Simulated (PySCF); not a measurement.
B3LYP has the VWN-RPA correlation part, as in Gaussian. Delta-SCF ions had no search for a lower state. Excitations are Tamm–Dancoff values on a coarser integration grid. The basis has no diffuse functions, so Rydberg states are missing or too high.

## C₃H₄O₂, SMILES `OCC1=CO1` (H–O–C–C torsion -60°, O–C–C–O torsion 173°) (charge 0, multiplicity 1)

Method: B3LYP-D3(BJ)/def2-TZVP in PySCF.

The HOMO is -5.86 eV, the dipole moment comes out as 1.98 D and the LUMO is -0.56 eV. The HOMO–LUMO gap is 5.30 eV and the S1 excitation (TDA) comes out as 3.56 eV. The S1 oscillator strength is 0.001 and the brightest of the four lowest singlets (TDA) is 4.78 eV. The T1 excitation (TDA) comes out as 2.78 eV and the S1–T1 gap (TDA) is 0.79 eV. The vertical ionisation energy (Delta-SCF) is 8.58 eV and the total energy is -7269.06 eV. The cost is very roughly 100 core-seconds.

```xyz
9

O     -1.4131     0.5248    -1.0129
C     -0.8163    -0.5096    -0.2607
C      0.5546    -0.1873     0.1836
C      1.5602     0.5940     0.1972
O      1.3983    -0.8637     1.0248
H     -1.4603     1.3177    -0.4665
H     -1.4002    -0.7817     0.6291
H     -0.7790    -1.3935    -0.9022
H      2.3559     1.2993     0.2343
```
Charge 0, spin multiplicity 1.
